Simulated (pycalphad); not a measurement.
Computed with pycalphad from the COST 507 light-alloy database (1999), at 1 atm. The database dates from 1999; later assessments differ in places, in temperatures and in the compounds included. Amounts are mole fractions of atoms.

Problem. Give the equilibrium state of Al-6.6Mg-12.65Cu (at.%) at 377 °C.

Solution. FCC_A1, fraction 0.569, with 1.2 Mg, 0.59 Cu at.%; SPHASE, fraction 0.236, with 25.0 Mg, 25.0 Cu at.%; ALCU_THETA, fraction 0.195, with no Mg, 32.9 Cu at.%.

Problem. Give the equilibrium state of Al-6.6Mg-12.65Cu (at.%) at 527 °C.

Solution. LIQUID, fraction 0.817, with 7.6 Mg, 15.0 Cu at.%; FCC_A1, fraction 0.183, with 2.1 Mg, 2.2 Cu at.%.

Database names, with the compositions (at.%) that they take in these runs: ALCU_THETA: Al 67 Cu 32; SPHASE: Al 50 Mg 25 Cu 25. FCC_A1 is fcc. An entry "none" or "no" means that the model of the phase leaves that element out.
